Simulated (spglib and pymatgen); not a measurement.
Space group Pnma (No. 62); a = 11.682 Å, b = 9.119 Å, c = 8.024 Å, α = β = γ = 90.00°

| atom | site | symmetry | x | y | z |
|---|---|---|---|---|---|
| Tm | 8d | 1 | 0.4336 | 0.0601 | 0.3089 |
| Tm | 4c | .m. | 0.0053 | 0.7500 | 0.4757 |
| Tm | 4c | .m. | 0.2271 | 0.7500 | 0.1721 |
| Tm | 4c | .m. | 0.2089 | 0.2500 | 0.1557 |
| Sb | 8d | 1 | 0.1745 | 0.0093 | 0.4367 |
| Sb | 4c | .m. | 0.0243 | 0.2500 | 0.9036 |

**Question.** How many optical modes are there at Γ, of which symmetry, and which show in IR and Raman spectra?

**Answer.** Point group mmm, 32 atoms in the primitive cell, 96 modes. Γ = 14Ag + 10B1g + 14B2g + 10B3g + 10Au + 14B1u + 10B2u + 14B3u. Acoustic: B1u + B2u + B3u. IR active: 13B1u + 9B2u + 13B3u. Raman active: 14Ag + 10B1g + 14B2g + 10B3g. Silent: 10Au. (Labels as in phonopy's character tables, standard setting.)

**Question.** State what symmetry allows for the dielectric, piezoelectric and elastic tensors.

**Answer.** 
```
Quantity                                                                                Value
------------------------  -------------------------------------------------------------------
Point group                                                                               mmm
Centre of inversion                                                                       yes
Chiral (Sohncke) group                                                                     no
Spontaneous polarisation                                                            forbidden
Dielectric tensor                                       3 independent; non-zero ε11, ε22, ε33
Piezoelectric tensor                                                                 all zero
Elastic tensor            9 independent; non-zero C11, C12, C13, C22, C23, C33, C44, C55, C66
```

(Cartesian frame: a along x, b in the xy plane; Voigt indices.)

Structure: Materials Project mp-543052, relaxed with DFT. Analysis: spglib and pymatgen, 0.01 Å.
